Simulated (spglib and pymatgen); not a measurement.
Space group P-3m1 (No. 164); a = b = 5.8522 Å, c = 7.1850 Å, α = β = 90.00°, γ = 120.00°

```csv
atom,site,symmetry,x,y,z
Ba,2d,3m.,0.6667,0.3333,0.3378
Ba,1a,-3m.,0.0000,0.0000,0.0000
Ta,2d,3m.,0.3333,0.6667,0.1750
Zn,1b,-3m.,0.0000,0.0000,0.5000
O,6i,.m.,0.1728,0.3456,0.3228
O,3e,.2/m.,0.0000,0.5000,0.0000
```

All O atoms are moved by 0.15 Å along [010], the rest is kept.

Q: What space group results, and how do the sites split?

A: Monoclinic, point group 2 (order 2, from 12), Pearson symbol mS30. Geometry alone; nothing is said of energy. Sites in one of the equivalent settings:

Space group C2 (No. 5); a = 10.1363 Å, b = 5.8522 Å, c = 7.1850 Å, α = β = γ = 90.00°

```json
[
 {"atom": "Ba", "site": "4c", "symmetry": "1", "x": "0.3333", "y": "0.0000", "z": "0.3378"},
 {"atom": "Ba", "site": "2a", "symmetry": "2", "x": "0.0000", "y": "0.0000", "z": "0.0000"},
 {"atom": "Ta", "site": "4c", "symmetry": "1", "x": "0.1667", "y": "0.5000", "z": "0.1750"},
 {"atom": "Zn", "site": "2b", "symmetry": "2", "x": "0.5000", "y": "0.5000", "z": "0.5000"},
 {"atom": "O", "site": "4c", "symmetry": "1", "x": "0.0864", "y": "0.7665", "z": "0.3228"},
 {"atom": "O", "site": "4c", "symmetry": "1", "x": "0.0864", "y": "0.2848", "z": "0.3228"},
 {"atom": "O", "site": "4c", "symmetry": "1", "x": "0.1728", "y": "0.0256", "z": "0.6772"},
 {"atom": "O", "site": "4c", "symmetry": "1", "x": "0.2500", "y": "0.2756", "z": "0.0000"},
 {"atom": "O", "site": "2a", "symmetry": "2", "x": "0.0000", "y": "0.5256", "z": "0.0000"}
]
```

Structure: Materials Project mp-1214475, relaxed with DFT. By spglib and pymatgen, symprec 0.01 Å.
